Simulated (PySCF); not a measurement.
Gas-phase reaction: 2 SnCl3 + SnH3Cl ⇌ 4 Cl + 3 SnHCl

Computed with PySCF (xtb for GFN2) and rigid-rotor harmonic-oscillator thermochemistry at 1 bar. † marks an energy on the PBE0/def2-TZVP geometry and frequencies; other levels use their own. MP2 freezes the core. Open shells (unrestricted): SnCl3 (multiplicity 2), Cl (multiplicity 2, electronic degeneracy 6); the rest are closed-shell singlets. GFN2 has no spin-polarisation term. Spin-orbit splitting is ignored; it lowers the true energy and changes the entropy of Cl. Sn: scalar-relativistic def2 core potential, no spin-orbit coupling. SnCl3, SnH3Cl, SnHCl: computed as isolated molecules; such fragments, hydroxides, amides, oligomers or adducts are transient or little studied in the gas. MP2 isn't extrapolated to the basis-set limit; its ΔH°(298 K) is 1068.6 kJ in def2-SVP and 1117.2 kJ in def2-TZVPP. The harmonic model lacks anharmonicity and excited electronic states, which grow with temperature; levels with a mode under 35 cm⁻¹ are left out. Soft modes under 120 cm⁻¹ make the harmonic entropy rough for SnCl3.

ΔH° and ΔS° at 298 K: GFN2-xTB 871 kJ, 494 J/K; MP2/def2-SVP† 1069 kJ, 516 J/K; PBE/def2-SVP 1122 kJ, 509 J/K.

**Question.** With the heat capacities included, give log10 K (1 bar) at 800, 1200, 1400, 1800, 2500 K from GFN2-xTB, MP2/def2-SVP†, PBE/def2-SVP.

**Answer.** 
```
T (K)  GFN2-xTB  MP2/def2-SVP†  PBE/def2-SVP
-----  --------  -------------  ------------
800       -31.1          -42.9         -46.8
1200      -12.2          -19.8         -22.5
1400       -6.9          -13.2         -15.6
1800        0.2           -4.5          -6.4
2500        7.1            4.0           2.5
```
